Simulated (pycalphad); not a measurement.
**Effect of Cu content in Zn-Cu**

All values are pycalphad results on the COST 507 light-alloy database (1999) (1 atm), not direct measurements. The database dates from 1999; later assessments differ in places, in temperatures and in the compounds included. Amounts are mole fractions of atoms. Kinetics are ignored, which matters at the lower temperatures.

| alloy | liquidus (K) | first solid | solidus (K) | phases at 380 K |
|---|---|---|---|---|
| Zn-0.06Cu (at.%) | 693 | hcp (Zn) | 693 | hcp (Zn) 1.00 |
| Zn-0.23Cu (at.%) | 693 | hcp (Zn) | 693 | hcp (Zn) 1.00 |
| Zn-0.34Cu (at.%) | 693 | hcp (Zn) | 693 | hcp (Zn) 0.99, hcp 0.01 |
| Zn-0.69Cu (at.%) | 694 | hcp (Zn) | 693 | hcp (Zn) 0.97, hcp 0.03 |
| Zn-0.92Cu (at.%) | 694 | hcp (Zn) | 694 | hcp (Zn) 0.95, hcp 0.05 |

In Cu-Zn the hcp model also describes the ε phase near CuZn₄.
